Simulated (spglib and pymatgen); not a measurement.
Given:

```
CELL_PARAMETERS angstrom
      4.30927     2.48796     7.06813
     -4.30927     2.48796     7.06813
      0.00000    -4.97592     7.06813
ATOMIC_POSITIONS crystal
  Ti 0.14490 0.14490 0.14490
  Ti 0.64490 0.64490 0.64490
  Mn 0.99877 0.99877 0.99877
  Mn 0.49877 0.49877 0.49877
  Cr 0.35703 0.35703 0.35703
  Cr 0.85703 0.85703 0.85703
  P  0.45990 0.74970 0.04270
  P  0.04270 0.45990 0.74970
  P  0.74970 0.04270 0.45990
  P  0.54270 0.24970 0.95990
  P  0.24970 0.95990 0.54270
  P  0.95990 0.54270 0.24970
  O  0.50620 0.30630 0.11720
  O  0.11720 0.50620 0.30630
  O  0.30630 0.11720 0.50620
  O  0.61720 0.80630 0.00620
  O  0.80630 0.00620 0.61720
  O  0.00620 0.61720 0.80630
  O  0.26430 0.91480 0.05670
  O  0.05670 0.26430 0.91480
  O  0.91480 0.05670 0.26430
  O  0.55670 0.41480 0.76430
  O  0.41480 0.76430 0.55670
  O  0.76430 0.55670 0.41480
  O  0.44120 0.58510 0.23530
  O  0.23530 0.44120 0.58510
  O  0.58510 0.23530 0.44120
  O  0.73530 0.08510 0.94120
  O  0.08510 0.94120 0.73530
  O  0.94120 0.73530 0.08510
  O  0.99940 0.37750 0.19310
  O  0.19310 0.99940 0.37750
  O  0.37750 0.19310 0.99940
  O  0.69310 0.87750 0.49940
  O  0.87750 0.49940 0.69310
  O  0.49940 0.69310 0.87750
```

Task: What is the symmetry of this crystal? Give space group, standard cell and sites.

Result: Trigonal, point group 3m, Pearson symbol hR36; the primitive cell holds 36 atoms. Sites, in one of the equivalent choices of origin:

Space group R3c, hexagonal axes (No. 161); a = 8.619 Å, b = 8.619 Å, c = 21.204 Å, α = 90.00°, β = 90.00°, γ = 120.00°

```tsv
atom	site	symmetry	x	y	z
Ti	6a	3.	0.0000	0.0000	0.3551
Mn	6a	3.	0.0000	0.0000	0.0012
Cr	6a	3.	0.0000	0.0000	0.1430
P	18b	1	0.0011	0.2919	0.2492
O	18b	1	0.0036	0.1963	0.1901
O	18b	1	0.1638	0.1857	0.4214
O	18b	1	0.1852	0.1646	0.0795
O	18b	1	0.1906	0.0031	0.3100
```

The structure is the DFT-relaxed one (GGA, GGA+U or r2SCAN) of Materials Project entry mp-725932. Worked out with spglib and pymatgen to 0.01 Å.
